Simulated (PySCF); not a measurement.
Isomers of CH5BSi. Isolated molecules, 0 K electronic values unless said otherwise. One relaxed conformer stands for each flexible species; it need not be the lowest. Strings in code marks are SMILES.

All values below come from PySCF with PBE-D3(BJ)/def2-TZVP // B3LYP-D3(BJ)/def2-TZVP. All candidates: neutral, multiplicity 1. 

- HOMO: -6.05 eV
- HOMO–LUMO gap: 2.22 eV
- LUMO: -3.83 eV

Question: Name which member has these values.
A. `BC=[SiH2]`
B. `B1C[SiH2]1`
C. `CB=[SiH2]`
D. `B[SiH]=C`

Answer: D, `B[SiH]=C`. The others give `B1C[SiH2]1`: -5.95 eV, 3.58 eV, -2.36 eV; `BC=[SiH2]`: -6.53 eV, 3.33 eV, -3.21 eV; `CB=[SiH2]`: -4.77 eV, 1.65 eV, -3.12 eV
